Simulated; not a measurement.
Si (diamond structure), cell Si64, with the crystal as the starting point, held near 4 GPa [in the run: it stayed crystalline; mean temperature 312 K (target 300 K); density 2.35 g/cm³; Γ point only, which a denser mesh shifts by -0.9 GPa in pressure and 0.03 eV/Å in forces]. 

Task: Sketch as numbers the mass-weighted velocity spectrum (vibrational or phonon density of states, unit area over THz) that the program with PBE gives.

Result: 
| f (THz) | total |
|---|---|
| 0.3 | 0.000 |
| 1.0 | 0.000 |
| 1.8 | 0.000 |
| 2.5 | 0.067 |
| 3.3 | 0.094 |
| 4.0 | 0.089 |
| 4.8 | 0.001 |
| 5.6 | 0.035 |
| 6.3 | 0.096 |
| 7.1 | 0.035 |
| 7.8 | 0.011 |
| 8.6 | 0.11 |
| 9.3 | 0.002 |
| 10.1 | 0.017 |
| 10.8 | 0.092 |
| 11.6 | 0.028 |
| 12.3 | 0.070 |
| 13.1 | 0.046 |
| 13.8 | 0.18 |
| 14.6 | 0.31 |
| 15.3 | 0.041 |
| 16.1 | 0.003 |
| 16.8 | 0.001 |
| 17.6 | 0.001 |
| 18.3 | 0.000 |
Each row is the mean over a bin 0.8 THz wide; the run resolves 0.5 THz. So small a cell holds few wavevectors, so the spectrum is spikier than the bulk's.
